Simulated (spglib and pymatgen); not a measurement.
Space group P4₂/mnm (No. 136); a = b = 7.384 Å, c = 4.138 Å, α = β = γ = 90.00°

```csv
atom,site,symmetry,x,y,z
Gd,2b,m.mm,0.0000,0.0000,0.5000
Si,4g,m.2m,0.2903,0.2903,0.5000
Re,8i,m..,0.0934,0.3427,0.0000
```

In the conventional cell, repeated periodically, the Gd atom at (0.0000, 0.0000, 0.5000) of the first cell is removed; no atom relaxes.

Question: What space group results, and how do the sites split?

Answer: Orthorhombic, point group mmm (order 8, from 16), Pearson symbol oS26. Geometry alone; nothing is said of energy. Sites in one of the equivalent settings:

Space group Cmmm (No. 65); a = 10.4420 Å, b = 10.4420 Å, c = 4.1375 Å, α = 90.00°, β = 90.00°, γ = 90.00°

| atom | site | symmetry | x | y | z |
|---|---|---|---|---|---|
| Gd | 2b | mmm | 0.0000 | 0.5000 | 0.0000 |
| Si | 4j | m2m | 0.5000 | 0.2097 | 0.5000 |
| Si | 4g | 2mm | 0.2097 | 0.0000 | 0.0000 |
| Re | 8q | ..m | 0.2820 | 0.1246 | 0.5000 |
| Re | 8p | ..m | 0.1246 | 0.2180 | 0.0000 |

Structure: Materials Project mp-1105253, relaxed with DFT. Analysis: spglib and pymatgen, 0.01 Å.
